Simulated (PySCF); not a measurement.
Gas-phase reaction: GeH2Cl2 + 2 HF ⇌ GeH2F2 + 2 HCl

Energies from PySCF, thermal terms from the rigid-rotor harmonic-oscillator model, ideal gas at 1 bar. † marks an energy on the PBE0/def2-TZVP geometry and frequencies; other levels use their own. MP2 freezes the core. 6-31G* has spherical d functions here. All species are closed-shell singlets. B3LYP is the form with VWN-RPA correlation. Ge: all electrons, no relativistic terms. GeH2F2: computed as isolated molecules; such fragments, hydroxides, amides, oligomers or adducts are transient or little studied in the gas. MP2 isn't extrapolated to the basis-set limit.

```csv
level,"ΔH°(298 K), kJ"
B3LYP/6-31G*,-57
B3LYP/def2-TZVP†,?
HF/6-31G*,?
M06-2X/def2-TZVP†,-4
MP2/def2-TZVPP†,?
PBE/def2-SVP,-25
PBE0/def2-QZVP†,13
PBE0/def2-SVP†,-7
LDA/def2-TZVP†,?
ωB97M-V/def2-TZVP†,0
```

Q: Complete the blanks.

A: 
- B3LYP/def2-TZVP†, ΔH°(298 K), kJ: -10
- HF/6-31G*, ΔH°(298 K), kJ: -35
- MP2/def2-TZVPP†, ΔH°(298 K), kJ: 14
- LDA/def2-TZVP†, ΔH°(298 K), kJ: 5
